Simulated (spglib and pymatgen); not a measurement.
The cell below is in an arbitrary setting: basis, origin, orientation and order of atoms are not standard.

```yaml
crystal:
  lattice:
    - [-11.83198, -4.91845, 3.01640]
    - [-4.58342, 1.68633, 2.07253]
    - [-5.10856, 1.24354, -0.70934]
  atoms:
    - { symbol: Na, position: [0.94044, 0.60000, 0.72173] }
    - { symbol: Na, position: [0.44044, 0.89052, 0.01225] }
    - { symbol: Na, position: [0.11878, 0.66835, 0.79008] }
    - { symbol: Na, position: [0.61878, 0.46549, 0.58722] }
    - { symbol: Ni, position: [0.28638, 0.77137, 0.89310] }
    - { symbol: Ni, position: [0.78638, 0.02727, 0.14900] }
    - { symbol: O, position: [0.19816, 0.25737, 0.37910] }
    - { symbol: O, position: [0.38153, 0.27648, 0.39821] }
    - { symbol: O, position: [0.88153, 0.33186, 0.45359] }
    - { symbol: O, position: [0.69816, 0.71771, 0.83944] }
```

Task: Determine the space group and list the independent atoms.

Result: Orthorhombic, point group mm2, Pearson symbol oS20; the primitive cell holds 10 atoms. Sites, in one of the equivalent choices of origin:

Space group Cmc2₁ (No. 36); a = 2.8654 Å, b = 10.2165 Å, c = 8.3011 Å, α = β = γ = 90.00°

```tsv
atom	site	symmetry	x	y	z
Na	4a	m..	0.0000	0.3953	0.1524
Na	4a	m..	0.0000	0.1486	0.3308
Ni	4a	m..	0.0000	0.1220	0.9984
O	4a	m..	0.0000	0.7223	0.0935
O	4a	m..	0.0000	0.4802	0.4102
```

Structure: Materials Project mp-18765, relaxed with DFT. Analysis: spglib and pymatgen, 0.01 Å.
